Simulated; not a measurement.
**Step by step: formation energy of Cu2OF2 (I4₁/amd) from the elements**

Subject: the formation energy of Cu2OF2 (I4₁/amd) from the elements. Reaction: 2 Cu (fcc) + 1/2 O2 (gas) + F2 (gas) → Cu2OF2 (I4₁/amd). The sign is products less reactants. The value is per atom of the solid.

Cu2OF2 (I4₁/amd), 10 atoms in the cell; this is a cell whose start was taken from, or built on, an entry of a structure database, and that this text hasn't matched to a measured one; metallic (partly filled levels) with PBE; spin state with PBE: parallel moments, net moment 3.9 μB a cell. Conventional cell: a = 5.750 Å, b = 5.750 Å, c = 10.219 Å, α = 90.00°, β = 90.00°, γ = 90.00°.

The program with PAW potentials; structures come from PBE relaxations, nuclei static, no net charge. The program runs with its default PAW set. Other levels take these structures. The lattices are those relaxed with PBE, so at other levels the solids can be strained, which adds to the spread. A dispersion term (D3(BJ), or D4 for r2SCAN) was computed beside these levels and is taken off wherever the name lacks it. The PAW files were made for PBE and serve at the other functionals too. Space groups of crystals are read within 0.01 Å. No Hubbard U is applied. Spin states are those reached from the starting moments, not proven ground states. Where moments are parallel, another order may lie lower. The state moves with the level: Cu2OF2 (I4₁/amd) is free of partly filled levels with r2SCAN but metallic or partly filled with PBE.

Total energies of the cells in eV, at zero smearing width. They compare only within one column; the weights balance every element.

```csv
cell,atoms,weight,r2SCAN,PBE+D3(BJ)
Cu2OF2 (I4₁/amd),10,+1,-30897.55095,-30865.17359
Cu (fcc),1,−4,-6631.22729,-6625.75037
O2 (gas),2,−1,-1131.96020,-1129.94420
F2 (gas),2,−2,-1613.70518,-1611.19155
```

r2SCAN: (-30897.55095) − 4 × (-6631.22729) − (-1131.96020) − 2 × (-1613.70518) = -13.271 eV; dividing by 10 atoms gives -1.33 eV/atom.

PBE+D3(BJ): (-30865.17359) − 4 × (-6625.75037) − (-1129.94420) − 2 × (-1611.19155) = -9.845 eV; dividing by 10 atoms gives -0.98 eV/atom.

What follows from the r2SCAN value: A formula unit of Cu2OF2 has 5 atoms, so it forms with -1.3271 × 5 = -6.635 eV, or -640.2 kJ/mol at 96.485 kJ/mol per eV.
